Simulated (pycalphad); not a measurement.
An equivalent pycalphad script:

```python
from pycalphad import Database, equilibrium, calculate, variables as v
import numpy as np
db = Database('COST507.tdb')
comps = ['AL', 'ZR', 'VA']
phases = ['AL2ZR', 'AL2ZR3', 'AL3ZR', 'AL3ZR2', 'AL3ZR5', 'AL4ZR5', 'ALZR', 'ALZR2', 'ALZR3', 'BCC_A2', 'FCC_A1', 'HCP_A3', 'LIQUID', 'OMEGA']
eq = equilibrium(db, comps, phases, {v.X('ZR'): 0.0055, v.T: np.arange(1850, 499, -50), v.P: 101325, v.N: 1}, output=['HM', 'SM'])
```

Source of the numbers: pycalphad with the COST 507 light-alloy database (1999); pressure 1 atm. These are 1990s assessments: newer ones move some temperatures and phases. Amounts are mole fractions of atoms. Kinetics are ignored, which matters at the lower temperatures.

Results at three of the temperatures:

```
T = 800.00 K, P = 101325 Pa, N = 1 mol of atoms
G = -30991 J/mol, H = 12941 J/mol, S = 54.92 J/(mol K)  (SER reference)
chemical potentials (J/mol): Al -30175, Zr -178635
phase             fraction      x(Al)      x(Zr)
FCC_A1              0.9790     0.9998   0.000246
AL3ZR               0.0210     0.7500     0.2500
```

```
T = 700.00 K, P = 101325 Pa, N = 1 mol of atoms
G = -25698 J/mol, H = 9931 J/mol, S = 50.90 J/(mol K)  (SER reference)
chemical potentials (J/mol): Al -24872, Zr -175023
phase             fraction      x(Al)      x(Zr)
FCC_A1              0.9783     0.9999   7.56e-05
AL3ZR               0.0217     0.7500     0.2500
```

```
T = 550.00 K, P = 101325 Pa, N = 1 mol of atoms
G = -18562 J/mol, H = 5666 J/mol, S = 44.05 J/(mol K)  (SER reference)
chemical potentials (J/mol): Al -17722, Zr -170428
phase             fraction      x(Al)      x(Zr)
FCC_A1              0.9780     1.0000   5.72e-06
AL3ZR               0.0220     0.7500     0.2500
```

Changes of the phase set, refined by bisection:

```csv
T (K),phases above,phases below
1246.6,liquid,AL3ZR + liquid
933.8,AL3ZR + liquid,AL3ZR + fcc
```

Database names, with the compositions (at.%) that they take in these runs: AL3ZR: Al 75 Zr 25. FCC_A1 is fcc.
